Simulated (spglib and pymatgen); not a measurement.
A powder of Mg4H2O5 is trigonal.

Simulated powder pattern, Cu Kα, λ = 1.54184 Å (kinematic, ideal powder, no thermal factors, no anomalous dispersion; the 18 strongest lines at most, above 1 %, up to 2θ = 90°):

| 2θ (°) | I/Imax (%) |
|---|---|
| 7.40 | 40 |
| 14.83 | 12 |
| 22.32 | 5.8 |
| 29.91 | 2.8 |
| 35.15 | 5.3 |
| 37.57 | 5.6 |
| 41.32 | 100 |
| 46.15 | 25 |
| 51.85 | 6.1 |
| 58.25 | 13 |
| 61.46 | 34 |
| 65.30 | 20 |
| 72.96 | 2.4 |
| 74.36 | 2.1 |
| 76.77 | 12 |
| 80.18 | 3.8 |
| 80.37 | 4.1 |
| 89.77 | 3.2 |

Task: Assign Miller indices and find the cell.

Result: Centring P, a = 3.017 Å, b = 3.017 Å, c = 11.948 Å, α = 90.00°, β = 90.00°, γ = 120.00°. Lines: 7.40° (0001), 14.83° (0002), 22.32° (0003), 29.91° (0004), 35.15° (1 0 -1 1)+(0 1 -1 1), 37.57° (0 1 -1 2)+(1 0 -1 2), 41.32° (0 1 -1 3)+(1 0 -1 3), 46.15° (0 1 -1 4)+(1 0 -1 4), 51.85° (0 1 -1 5)+(1 0 -1 5), 58.25° (1 0 -1 6)+(0 1 -1 6), 61.46° (1 1 -2 0), 65.30° (1 0 -1 7)+(0 1 -1 7), 72.96° (0 1 -1 8)+(1 0 -1 8), 74.36° (1 1 -2 5), 76.77° (2 0 -2 3)+(0 2 -2 3), 80.18° (2 0 -2 4)+(0 2 -2 4), 80.37° (0 0 0 10), 89.77° (0 2 -2 6)+(2 0 -2 6). The structure behind the pattern has space group P-3m1 (No. 164); the lines alone need not fix it.

Structure: Materials Project mp-30242, relaxed with DFT. Worked out with spglib and pymatgen to 0.01 Å.
